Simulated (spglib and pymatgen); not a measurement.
# Yb(CoP3)4 in Im-3

Space group Im-3 (No. 204); a = 7.770 Å, b = 7.770 Å, c = 7.770 Å, α = 90.00°, β = 90.00°, γ = 90.00°

```csv
atom,site,symmetry,x,y,z
Yb,2a,m-3.,0.0000,0.0000,0.0000
Co,8c,.-3.,0.2500,0.2500,0.2500
P,24g,m..,0.0000,0.3534,0.1484
```

Task: What layers does a cut along (111) meet, and what is the surface unit cell?

Result: Surface mesh 10.989 Å × 10.989 Å, angle 120.0°, area 104.57 Å². The stacking repeats (up to a lateral shift) every 2.243 Å. Layers (atoms within 0.1 Å grouped), per mesh:

```csv
layer,height (Å),atoms,gap to next (Å)
1,0.01,P6 Yb,0.92
2,0.93,P3,0.20
3,1.13,Co4,0.20
4,1.33,P3,0.92
```

Coordinates from mp-1105652 of the Materials Project (computed, not measured). (spglib and pymatgen; tolerance 0.01 Å.)
